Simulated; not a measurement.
Defect migration in amorphous Si27O24N20 (a melt-quenched model of 71 atoms): interstitial Li, charge state +1. These are PBE, PAW (plane waves to 420 eV) values and carry that method's errors.

Settings: 71 host sites, the glass model's own volume, the Γ point alone, smearing 0.01 eV, spin-restricted, no image-charge correction. Energies are static. This is one neighbourhood of one small, fast-quenched model, and the added charge may sit on a native defect of the glass. The charge state is imposed; whether it is stable for some Fermi level was not computed. Sites that were not tried may lie lower.

Barriers: single points on a 2×2×2 k-point mesh shifted by half a step at the bands' geometries.

The step: Li moves alone to another site; the atom moves 3.13 Å along (0.26, -0.17, 0.10) of the unit cell; the moving atom starts with neighbours N at 2.05, N at 2.37; O at 2.11, O at 2.21; Si at 2.55, Si at 2.64 Å and ends with N at 1.98, N at 2.49; O at 2.00, O at 2.04, O at 2.10 Å.

**Question.** Predict the migration barrier of this step from PBE, PAW.

**Answer.** 0.20 eV forward and 0.12 eV backward. At the saddle the moving atom has neighbours N at 2.41, N at 2.47; O at 2.01, O at 2.18; Si at 2.60 Å. The saddle point's order was not checked.
